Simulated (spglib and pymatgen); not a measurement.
## LuVO$_{4}$ structure problem

Space group I4₁/a, origin choice 1 (No. 88); a = b = 4.938 Å, c = 10.878 Å, α = β = γ = 90.00°

```csv
atom,site,symmetry,x,y,z
Lu,4b,-4..,0.0000,0.0000,0.5000
V,4a,-4..,0.0000,0.0000,0.0000
O,16f,1,0.2586,0.1532,0.0818
```

### Question
Treat the ions as point charges Lu +3, V +5, O -2: what are the Madelung potentials and the lattice sum per formula unit?

### Answer
Ewald energy -289.37 eV per LuVO4 (-27920 kJ/mol). Potentials: Lu (4b) -33.99 V, V (4a) -54.40 V, O (16f) 25.60 V (zero of potential: the cell average). This is the point-charge term alone, without repulsion, polarisation or covalency.

Structure: Materials Project mp-19295, relaxed with DFT. By spglib and pymatgen, symprec 0.01 Å.
